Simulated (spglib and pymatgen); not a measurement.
```cif
data_O56Sm16Tc16
_chemical_formula_sum 'Sm16 Tc16 O56'
_space_group_name_H-M_alt 'Fd-3m :1'
_space_group_IT_number 227
_space_group_name_Hall 'F 4d 2 3 -1d'
_cell_length_a 10.36599
_cell_length_b 10.36599
_cell_length_c 10.36599
_cell_angle_alpha 90.000
_cell_angle_beta 90.000
_cell_angle_gamma 90.000
loop_
_atom_site_label
_atom_site_type_symbol
_atom_site_symmetry_multiplicity
_atom_site_Wyckoff_symbol
_atom_site_fract_x
_atom_site_fract_y
_atom_site_fract_z
_atom_site_occupancy
Sm1 Sm 16 c 0.12500 0.12500 0.12500 1
Tc1 Tc 16 d 0.62500 0.62500 0.62500 1
O1 O 48 f 0.00000 0.00000 0.29159 1
O2 O 8 a 0.00000 0.00000 0.00000 1
```

Compute the powder pattern for Mo Kα radiation (λ = 0.71073 Å).

Simulated powder pattern, Mo Kα, λ = 0.71073 Å (kinematic, ideal powder, no thermal factors, no anomalous dispersion; the 30 strongest lines at most, above 1 %, up to 2θ = 45°):

```json
[
 {"2θ (°)": "6.81", "d (Å)": "5.985", "I/Imax (%)": "3.0", "hkl": "(111)"},
 {"2θ (°)": "13.06", "d (Å)": "3.125", "I/Imax (%)": "1.3", "hkl": "(311)"},
 {"2θ (°)": "13.64", "d (Å)": "2.992", "I/Imax (%)": "100", "hkl": "(222)"},
 {"2θ (°)": "15.76", "d (Å)": "2.591", "I/Imax (%)": "33", "hkl": "(400)"},
 {"2θ (°)": "17.19", "d (Å)": "2.378", "I/Imax (%)": "5.2", "hkl": "(331)"},
 {"2θ (°)": "20.52", "d (Å)": "1.995", "I/Imax (%)": "2.1", "hkl": "(511)+(333)"},
 {"2θ (°)": "22.36", "d (Å)": "1.832", "I/Imax (%)": "53", "hkl": "(440)"},
 {"2θ (°)": "23.40", "d (Å)": "1.752", "I/Imax (%)": "1.5", "hkl": "(531)"},
 {"2θ (°)": "26.29", "d (Å)": "1.563", "I/Imax (%)": "50", "hkl": "(622)"},
 {"2θ (°)": "27.48", "d (Å)": "1.496", "I/Imax (%)": "12", "hkl": "(444)"},
 {"2θ (°)": "31.84", "d (Å)": "1.296", "I/Imax (%)": "8.3", "hkl": "(800)"},
 {"2θ (°)": "32.59", "d (Å)": "1.266", "I/Imax (%)": "1.0", "hkl": "(733)"},
 {"2θ (°)": "34.78", "d (Å)": "1.189", "I/Imax (%)": "21", "hkl": "(662)"},
 {"2θ (°)": "35.71", "d (Å)": "1.159", "I/Imax (%)": "17", "hkl": "(840)"},
 {"2θ (°)": "39.25", "d (Å)": "1.058", "I/Imax (%)": "15", "hkl": "(844)"},
 {"2θ (°)": "41.74", "d (Å)": "0.997", "I/Imax (%)": "15", "hkl": "(10 2 2)+(666)"}
]
```

Structure: Materials Project mp-558131, relaxed with DFT. By spglib and pymatgen, symprec 0.01 Å.
